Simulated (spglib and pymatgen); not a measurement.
The cell below is in an arbitrary setting: basis, origin, orientation and order of atoms are not standard.

```yaml
crystal:
  lattice:
    - [-2.39713, 1.45258, -4.99473]
    - [5.22973, -0.83461, 2.18103]
    - [-4.38776, -7.24504, -0.20741]
  atoms:
    - { symbol: Co, position: [0.92315, 0.51427, 0.52134] }
    - { symbol: Co, position: [0.69661, 0.12225, 0.21206] }
    - { symbol: La, position: [0.94529, 0.78231, 0.16643] }
    - { symbol: La, position: [0.67447, 0.85421, 0.56697] }
    - { symbol: N, position: [0.96934, 0.21102, 0.39281] }
    - { symbol: N, position: [0.41882, 0.62810, 0.82609] }
    - { symbol: N, position: [0.53554, 0.83212, 0.98646] }
    - { symbol: N, position: [0.08422, 0.80440, 0.74694] }
    - { symbol: N, position: [0.65042, 0.42550, 0.34059] }
    - { symbol: N, position: [0.20094, 0.00842, 0.90731] }
```

Task: What is the symmetry of this crystal? Give space group, standard cell and sites.

Result: Monoclinic, point group 2/m, Pearson symbol mS20; the primitive cell holds 10 atoms. Sites, in one of the equivalent choices of origin:

Space group C2/m (No. 12); a = 10.7188 Å, b = 4.0401 Å, c = 7.4474 Å, α = 90.00°, β = 103.31°, γ = 90.00°

```tsv
atom	site	symmetry	x	y	z
La	4i	m	0.1643	0.0000	0.7997
Co	4i	m	0.0414	0.5000	0.1546
N	4i	m	0.3666	0.0000	0.0261
N	4i	m	0.1059	0.5000	0.3802
N	4i	m	0.3504	0.0000	0.4594
```

Structure: Materials Project mp-989643, relaxed with DFT. By spglib and pymatgen, symprec 0.01 Å.
